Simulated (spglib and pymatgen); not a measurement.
Space group P4/mbm (No. 127); a = b = 7.3530 Å, c = 6.3587 Å, α = β = γ = 90.00°

```tsv
atom	site	symmetry	x	y	z
K	4h	m.2m	0.1765	0.3235	0.5000
Rb	2a	4/m..	0.0000	0.0000	0.0000
Pd	2d	m.mm	0.0000	0.5000	0.0000
F	8k	..m	0.3652	0.1348	0.2218
F	2b	4/m..	0.5000	0.5000	0.5000
```

All F atoms are moved by 0.15 Å along [111], the rest is kept.

### Question
Give the symmetry of the changed crystal and its independent sites.

### Answer
Monoclinic, point group m (order 2, from 16), Pearson symbol mS36. Geometry alone; nothing is said of energy. Sites in one of the equivalent settings:

Space group Cm (No. 8); a = b = 10.399 Å, c = 6.359 Å, α = β = γ = 90.00°

```
atom  site  symmetry       x       y       z
----  ----  --------  ------  ------  ------
K       4b         1  0.5000  0.1765  0.5000
K       2a         m  0.6765  0.5000  0.5000
K       2a         m  0.3235  0.5000  0.5000
Rb      4b         1  0.2500  0.2500  0.0000
Pd      2a         m  0.0000  0.0000  0.0000
Pd      2a         m  0.0000  0.5000  0.0000
F       2a         m  0.1471  0.5000  0.7905
F       2a         m  0.3775  0.0000  0.2341
F       4b         1  0.0123  0.1348  0.7905
F       4b         1  0.0123  0.1348  0.2341
F       2a         m  0.3775  0.0000  0.7905
F       2a         m  0.1471  0.5000  0.2341
F       4b         1  0.2623  0.2500  0.5123
```

Coordinates from mp-14334 of the Materials Project (computed, not measured). Worked out with spglib and pymatgen to 0.01 Å.
